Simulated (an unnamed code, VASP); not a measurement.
# SbSe: VASP beside the unnamed code, part 2 of 2

Aim: how closely do two programs agree when they are given the same cell, functional and k mesh? Of the first pair: The structure shown is the start of the unnamed-code relaxation below; VASP solves that cell, so the two are compared at the walk's first step.

VASP 6.6.1 and the unnamed code.

So far: The structure; the unnamed code: relaxation, RPBE; VASP: single point, RPBE, start cell, pair 1.

## (3) VASP: single point, RPBE, start cell, pair 1 (continued)

Level of this step: RPBE; plane waves and PAW (Sb, Se) (VASP).

Numbers of over 12 decimals in the logs are rounded to 6 here.

OUTCAR, selected parts (step 3):

```text
ion  position               nearest neighbor table
   1  0.000  0.000  0.373-   3 2.73   4 2.90   4 2.90   4 2.90   4 3.19
   2  0.445  0.445  0.265-   4 2.73   3 2.90   3 2.90   3 2.90   3 3.19
   3  0.969  0.969  0.284-   1 2.73   2 2.90   2 2.90   2 2.90   2 3.19
   4  0.475  0.475  0.355-   2 2.73   1 2.90   1 2.90   1 2.90   1 3.19

  LATTYP: Found a base centered orthorhombic cell.
 ALAT       =     5.6895797721
 B/A-ratio  =     1.0508786545
 C/A-ratio  =     5.3395301968

 Subroutine GETGRP returns: Found  4 space group operations
 (whereof  2 operations were pure point group operations)

The static configuration has the point symmetry C_1h.
 The point group associated with its full space group is C_2h.

 Found     13 irreducible k-points:

   k-points           NKPTS =     13   k-points in BZ     NKDIM =     13   number of bands    NBANDS=     17

   dimension x,y,z NGX =    28 NGY =   28 NGZ =  200
   dimension x,y,z NGXF=    56 NGYF=   56 NGZF=  400

   ENCUT  =  400.0 eV  29.40 Ry    5.42 a.u.   6.73  6.73 49.54*2*pi/ulx,y,z

   NELECT =      22.0000    total number of electrons

 k-points in reciprocal lattice and weights: Automatic mesh
   0.00000000  0.00000000  0.00000000       0.028
   0.16666667  0.00000000  0.00000000       0.111
   0.33333333 -0.00000000  0.00000000       0.111
   0.50000000  0.00000000  0.00000000       0.056
   0.16666667  0.16666667  0.00000000       0.056
   0.33333333  0.16666667  0.00000000       0.111
   0.50000000  0.16666667  0.00000000       0.111
  -0.33333333  0.16666667  0.00000000       0.111
  -0.16666667  0.16666667  0.00000000       0.056
   0.33333333  0.33333333  0.00000000       0.056
   0.50000000  0.33333333  0.00000000       0.111
  -0.33333333  0.33333333  0.00000000       0.056
   0.50000000  0.50000000  0.00000000       0.028

 dipolmoment           0.000000      0.000000      0.000005 electrons x Angstroem

 average (electrostatic) potential at core
       1 -95.4538       2 -95.4538       3 -61.0544       4 -61.0544

 E-fermi :  -1.6401

 k-point     1 :       0.0000    0.0000    0.0000
  band No.  band energies     occupation
    ...
      7      -5.9384      2.00000
      8      -5.0316      2.00000
      9      -4.4778      2.00000
     10      -3.4714      2.00000
     11      -2.1483      1.99992
     12       0.1806      0.00000
     13       0.2534      0.00000
     14       0.4103      0.00000
     15       1.3008      0.00000
     16       1.6078      0.00000
    ...

 k-point     2 :       0.1667    0.0000    0.0000
  band No.  band energies     occupation
    ...
      7      -5.7922      2.00000
      8      -4.6161      2.00000
      9      -4.1763      2.00000
     10      -3.7372      2.00000
     11      -1.9724      1.99741
     12      -0.8432      0.00000
     13      -0.1904      0.00000
     14       0.5474      0.00000
     15       0.6476      0.00000
     16       1.1833      0.00000
    ...

 k-point     3 :       0.3333   -0.0000    0.0000
  band No.  band energies     occupation
    ...
      7      -5.3292      2.00000
      8      -4.5098      2.00000
      9      -4.1896      2.00000
     10      -3.3396      2.00000
     11      -2.2384      1.99999
     12      -1.5257      0.18430
     13      -1.3716      0.00927
     14      -0.6750      0.00000
     15      -0.0788      0.00000
     16       0.5273      0.00000
    ...

  Total        2.1063500      2.2286285      2.3852618     -1.2314843     -0.1901763     -0.1998523
  in kB        6.5309286      6.9100639      7.3957198     -3.8183283     -0.5896588     -0.6196602
  external PRESSURE =       6.9455707 kB  Pullay stress =       0.0000000 kB

  energy-cutoff  :      400.00
  volume of cell :      516.73
      direct lattice vectors                 reciprocal lattice vectors
     4.126756000  0.000000000  0.000000000     0.242321087 -0.012030515  0.000000000
     0.204629000  4.121679000  0.000000000     0.000000000  0.242619573  0.000000000
     0.000000000  0.000000000 30.379683000     0.000000000  0.000000000  0.032916736

 POSITION                                       TOTAL-FORCE (eV/Angst)
 -----------------------------------------------------------------------------------
      0.00000      0.00000     11.34111         0.032139      0.030583      0.217070
      1.92555      1.83232      8.05126        -0.032139     -0.030583     -0.217070
      4.19778      3.99455      8.61844         0.141758      0.134894     -0.782033
      2.05915      1.95946     10.77393        -0.141758     -0.134894      0.782033
 -----------------------------------------------------------------------------------
    total drift:                                0.000080     -0.000156      0.000056

  FREE ENERGIE OF THE ION-ELECTRON SYSTEM (eV)
  ---------------------------------------------------
  free  energy   TOTEN  =       -13.5354390010 eV

  energy  without entropy=      -13.5082989399  energy(sigma->0) =      -13.52186897

 vacuum level on the upper side and lower side of the slab         2.119         2.119

 total charge
# of ion       s       p       d       tot
------------------------------------------
    1        1.264   1.000   0.038   2.302
    2        1.264   1.000   0.038   2.302
    3        1.509   2.226   0.042   3.777
    4        1.509   2.226   0.042   3.777
--------------------------------------------------
tot          5.546   6.451   0.160  12.157

[... 3 further parts left out ...]
```

## (4) Comparison

Known differences besides the potentials themselves: the unnamed code cuts the interaction across the vacuum, VASP repeats the sheet with a dipole correction (LDIPOL); the data sets hold 62 valence electrons in the unnamed code (on its default PAW (the set named soft_2) files) and 22 in VASP; the cutoff is 420 eV in the unnamed code and 400 eV in VASP; the unnamed code makes its cores anew for this functional, VASP keeps those of its PBE data sets. Total energies have different zeros and are not compared.

Forces (eV/Å; atoms numbered as in POSCAR):

```tsv
atom	unnamed code x, y, z	VASP x, y, z
Sb1	0.033, 0.031, 0.221	0.032, 0.031, 0.217
Sb2	-0.033, -0.031, -0.221	-0.032, -0.031, -0.217
Se3	0.143, 0.136, -0.775	0.142, 0.135, -0.782
Se4	-0.143, -0.136, 0.775	-0.142, -0.135, 0.782
```

The forces differ by 3.4 meV/Å r.m.s., which is 1.0 % of the r.m.s. force of 0.341 eV/Å (both taken over all components). Where the cell holds vacuum, a pressure given here is an average over it and none of the material.

## (5) the unnamed code: relaxation, RPBE

This run makes the geometry at which the two programs are then compared.

The structure compared here is the end of the unnamed-code relaxation.

This is the run of step 2 again, met here at its other cell.

## (6) VASP: single point, RPBE, relaxed cell, pair 2

The same cell, functional, mesh and smearing now go to VASP, with its own data sets.

Contents of INCAR:

```
SYSTEM = SbSe
PREC = Accurate
ENCUT = 400
EDIFF = 1E-06
NELM = 120
ISMEAR = -1
SIGMA = 0.05
LREAL = .FALSE.
ALGO = Normal
GGA = RP
NBANDS = 17
LORBIT = 11
LWAVE = .FALSE.
LCHARG = .FALSE.
ISIF = 2
LDIPOL = .TRUE.
IDIPOL = 3
DIPOL = 0.5 0.5 0.319
LVHAR = .TRUE.
LASPH = .TRUE.
GGA_COMPAT = .FALSE.
EFERMI = MIDGAP
NELMDL = -8
KPAR = 2
```

Contents of POSCAR:

```
SbSe
1.0
    5.2860182787      1.0811588668      0.0000000000
    1.3419410327      5.2259054721      0.0000000000
    0.0000000000      0.0000000000     30.3796829201
Sb Se
2 2
Direct
    0.8567429151      0.8567429151      0.3462969369
    0.5878149949      0.5878149949      0.2920366544
    0.0322371111      0.0322371111      0.2788971282
    0.4123207989      0.4123207989      0.3594364631
```

Contents of KPOINTS:

```
Automatic mesh
0
Gamma
6 6 1
0 0 0
```

Potentials, in the order of the species: Sb and Se (PBE family, release 64).

Run with:

```console
$ mpirun -np 2 vasp_std
```

What it wrote:

```text
[banner, memory and clock lines left out]
running    2 mpi-ranks, on    1 nodes
[...]
[... a notice as in an earlier step ...]

 LDA part: xc-table for (Slater+PW92), standard interpolation
 POSCAR, INCAR and KPOINTS ok, starting setup
[...]
entering main loop
       N       E                     dE             d eps       ncg     rms          rms(c)
DAV:   1     0.151773893831E+03    0.15177E+03   -0.49000E+03   442   0.656E+02
DAV:   2     0.125830406374E+02   -0.13919E+03   -0.13394E+03   713   0.128E+02
DAV:   3    -0.140637387241E+02   -0.26647E+02   -0.26417E+02   586   0.674E+01
DAV:   4    -0.150173603635E+02   -0.95362E+00   -0.94886E+00   575   0.160E+01
[...]
DAV:  23    -0.146000791956E+02   -0.30562E-05   -0.57223E-08   442   0.786E-04    0.229E-04
DAV:  24    -0.146000811883E+02   -0.19928E-05   -0.54304E-08   414   0.756E-04    0.378E-04
DAV:  25    -0.146000818893E+02   -0.70098E-06   -0.54271E-09   332   0.372E-04
   1 F= -.14600082E+02 E0= -.14600069E+02  d E =-.263913E-04
```

OUTCAR, selected parts (step 6):

```text
  Total       -0.0371775     -0.0427439      0.0452916      0.0560598     -0.0064671     -0.0067967
  in kB       -0.0749114     -0.0861275      0.0912611      0.1129586     -0.0130310     -0.0136952
  external PRESSURE =      -0.0232593 kB  Pullay stress =       0.0000000 kB

 POSITION                                       TOTAL-FORCE (eV/Angst)
 -----------------------------------------------------------------------------------
      5.67846      5.40353     10.52039         0.007448      0.007087      0.022875
      3.89601      3.70739      8.87198        -0.007448     -0.007087     -0.022875
      0.21367      0.20332      8.47281         0.007558      0.007193     -0.008561
      2.73285      2.60053     10.91957        -0.007558     -0.007193      0.008561
 -----------------------------------------------------------------------------------
    total drift:                               -0.000000     -0.000000      0.000037

  FREE ENERGIE OF THE ION-ELECTRON SYSTEM (eV)
  ---------------------------------------------------
  free  energy   TOTEN  =       -14.6000818893 eV

  energy  without entropy=      -14.6000554980  energy(sigma->0) =      -14.60006869

[... 1 part as in an earlier step ...]

[... 2 further parts left out ...]
[key lines of the parts left out:]
E-fermi :  -2.9694
```

## (7) Side by side

What differs besides the data sets and the points named for the pairs above, as far as they apply: the data sets hold 62 valence electrons in the unnamed code (on its default PAW (the set named soft_2) files) and 22 in VASP. Total energies have different zeros and are not compared.

Compared:

```tsv
quantity	unnamed code	VASP	difference
gap on the k mesh (eV)	0.810	0.807	+0.003
```

The largest component of a force difference here is 26 meV/Å. A gap on the mesh is an upper bound, since the band edges may lie between its points. Where the cell holds vacuum, a pressure given here is an average over it and none of the material.

## (8) Outcome

| Quantity | Value |
| --- | --- |
| r.m.s. force difference (single point, RPBE, start cell, pair 1) | 1.0 % of the r.m.s. force |
| r.m.s. force difference (single point, RPBE, relaxed cell, pair 2) | 13 meV/Å |

The r.m.s. force difference is 13 meV/Å (single point, RPBE, relaxed cell, pair 2), beyond the 12 meV/Å picked in this series as the mark of a large difference. The data sets hold unlike numbers of valence electrons (62 in the unnamed code and 22 in VASP), so part of the differences may come from the potentials. What causes the difference of the single point, RPBE, relaxed cell, pair 2 pair stays open here. How closely two codes agree says nothing of how well the functional describes the real material.

[Lines on the potential files, build, host, timing and source positions are cut from VASP's logs without a mark.]

[Logs are printed without paths, hosts, clocks, repeated set-up lines and the standing remarks that a program may print on its own settings, such as how far it seeks lower states.]

[Hosts, paths, dates, database ids (printed as entryN), source tags and the programs' standing remarks are cut or masked in the printed files.]

[VASP runs that did not converge can be left out without a line of their own.]
